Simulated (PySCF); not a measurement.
Gas-phase reaction: 3 H₃SiSiCl₃ → 5 SiHCl + 2 Cl₂ + SiH₄

Energies from PySCF, thermal terms from the rigid-rotor harmonic-oscillator model, ideal gas at 1 bar. † marks an energy on the PBE0/def2-TZVP geometry and frequencies. CCSD(T) freezes the core. All species are closed-shell singlets. B3LYP is the form with VWN-RPA correlation. H₃SiSiCl₃, SiHCl: computed as isolated molecules; such fragments, hydroxides, amides, oligomers or adducts are transient or little studied in the gas. CCSD(T) isn't extrapolated to the basis-set limit.

BLYP/def2-TZVP† gives ΔH°(298 K) = 1436 kJ.

Task: What do CCSD(T)/def2-SVP†, B3LYP/def2-TZVP†, PBE0/def2-QZVP† give?

Result: CCSD(T)/def2-SVP†: 1611 kJ; B3LYP/def2-TZVP†: 1539 kJ; PBE0/def2-QZVP†: 1686 kJ. For scale, ΔH°(298 K) is 1436 kJ at this level, 1642 kJ at ωB97M-V/def2-TZVP†, and runs from 1221 to 1788 kJ over the 19 levels computed.
